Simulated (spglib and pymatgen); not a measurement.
```cif
data_Pt2Sb2Sn2
_chemical_formula_sum 'Sn2 Sb2 Pt2'
_space_group_name_H-M_alt 'P2/m'
_space_group_IT_number 10
_space_group_name_Hall '-P 2y'
_cell_length_a 5.39831
_cell_length_b 3.94702
_cell_length_c 6.67261
_cell_angle_alpha 90.000
_cell_angle_beta 91.753
_cell_angle_gamma 90.000
loop_
_atom_site_label
_atom_site_type_symbol
_atom_site_symmetry_multiplicity
_atom_site_Wyckoff_symbol
_atom_site_fract_x
_atom_site_fract_y
_atom_site_fract_z
_atom_site_occupancy
Sn1 Sn 2 m 0.20837 0.00000 0.63918 1
Sb1 Sb 2 n 0.29421 0.50000 0.13374 1
Pt1 Pt 1 h 0.50000 0.50000 0.50000 1
Pt2 Pt 1 a 0.00000 0.00000 0.00000 1
```

Problem. What layers does a cut along (011) meet, and what is the surface unit cell?

Solution. Surface mesh 5.398 Å × 7.753 Å, angle 91.5°, area 41.84 Å². The stacking repeats (up to a lateral shift) every 3.397 Å. Layers (atoms within 0.1 Å grouped), per mesh:

```tsv
layer	height (Å)	atoms	gap to next (Å)
1	0.00	Pt2	1.23
2	1.23	Sn Sb	0.93
3	2.16	Sb Sn	1.23
```

The structure is the DFT-relaxed one (GGA, GGA+U or r2SCAN) of Materials Project entry mp-1218928. By spglib and pymatgen, symprec 0.01 Å.
